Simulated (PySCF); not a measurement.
Gas-phase reaction: 5 CH2F + CF = 3 CHF2 + C3H7 (i-propyl)

Energies from PySCF, thermal terms from the rigid-rotor harmonic-oscillator model, ideal gas at 1 bar. † marks an energy on the PBE0/def2-TZVP geometry and frequencies; other levels use their own. CCSD(T) freezes the core. 6-31G* has spherical d functions here. Open shells (unrestricted): CH2F (multiplicity 2), CF (multiplicity 2), CHF2 (multiplicity 2), C3H7 (i-propyl) (multiplicity 2). Spin-orbit splitting is ignored; it lowers the true energy and changes the entropy of CF. B3LYP is the form with VWN-RPA correlation. CH2F, CHF2: computed as isolated molecules; such fragments, hydroxides, amides, oligomers or adducts are transient or little studied in the gas. CCSD(T) isn't extrapolated to the basis-set limit.

```json
[
 {"level": "B3LYP/6-31G*", "ΔH°(298 K), kJ": "-746"},
 {"level": "B3LYP/def2-TZVP†", "ΔH°(298 K), kJ": "-700"},
 {"level": "CCSD(T)/def2-SVP†", "ΔH°(298 K), kJ": "___"},
 {"level": "HF/def2-TZVP†", "ΔH°(298 K), kJ": "___"},
 {"level": "M06-2X/def2-TZVP†", "ΔH°(298 K), kJ": "___"},
 {"level": "PBE/def2-TZVP†", "ΔH°(298 K), kJ": "-754"},
 {"level": "r2SCAN/def2-TZVP†", "ΔH°(298 K), kJ": "___"},
 {"level": "ωB97M-V/def2-TZVP†", "ΔH°(298 K), kJ": "-737"},
 {"level": "ωB97X-V/def2-TZVP†", "ΔH°(298 K), kJ": "-744"}
]
```

Q: Some entries are withheld; supply them.

A: 
- CCSD(T)/def2-SVP†, ΔH°(298 K), kJ: -744
- HF/def2-TZVP†, ΔH°(298 K), kJ: -566
- M06-2X/def2-TZVP†, ΔH°(298 K), kJ: -748
- r2SCAN/def2-TZVP†, ΔH°(298 K), kJ: -741
